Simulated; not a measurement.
## Habitual settings against a tight run: Sn₂GeTe₃ (P1, 6 atoms in the cell)

Self-consistent single point.

```
Sn2GeTe3
1.0
    4.42633     0.00000     0.00000
   -2.21317     3.83331     0.00000
    0.00000     0.00000    10.98346
Sn Ge Te
2 1 3
Direct
  0.33291   0.66995   0.82654
  0.66935   0.33325   0.17194
  0.99440   0.98854   0.49786
  0.33421   0.66770   0.35282
  0.67362   0.33828   0.65014
  0.99550   0.00227   0.00070
```

Computed with PBEsol, default PAW files made with PBE (plane waves).

Base settings: basis.ecutwfc = 420 eV; kpoints.mp_grid.grid = 5 5 2; kpoints.mp_grid.shift = 0.5 0.5 0.5; hamiltonian.xc = pbesol; hamiltonian.pseudopotentials = {kind: paw} (the program's default PAW files); scf.occupations.method = methfessel_paxton; scf.occupations.width = 0.1 eV.

Tight run (finer mesh or higher cutoff; not a proven limit): basis.ecutwfc: 420 eV → 590 eV; kpoints.mp_grid.grid: 5 5 2 → 7 7 3; scf.convergence.dr2_threshold: default (1e-07 eV) → 1e-09 eV. It gave pressure -2.63 GPa; largest force (vector length) 0.187 eV/Å.

Quick runs, as changes from the base:
- A: the base itself
- B: basis.ecutwfc: 420 eV → 250 eV; kpoints.mp_grid.grid: 5 5 2 → 3 3 3; hamiltonian.xc: pbesol → lda [LDA (PW92)]
- C: kpoints.mp_grid.grid: 5 5 2 → 2 2 2; hamiltonian.xc: pbesol → hse06 [HSE06]

Dashes: count of C, another kind of functional, whose work the count does not hold.

† marks runs with another functional, U, potentials or spin treatment: their distance from the tight run is not a convergence error alone.

The count of work is k-points × plane waves × bands × iterations; it is no time. 

Pressures in the table are the program's without its Pulay estimate, at a fixed set of plane waves; the tight run's value above holds the estimate.

The starting cell comes from a database of computed structures (which also holds hypothetical and non-ambient phases and stackings), without a prior relaxation at this level. Its atoms were displaced at random from the sites of space group no. 164.

| run | pressure less tight (GPa) | largest miss in a force vector (eV/Å) | count of work / tight |
|---|---|---|---|
| A | -0.02 | 0.019 | 0.16 |
| B† | -31.64 | 0.052 | 0.047 |
| C† | 0.60 | 0.332 | – |

Left out of this page: 4 runs of the series outside the window shown, repeating another row's setting, or not comparable.

Keys are those of the program.
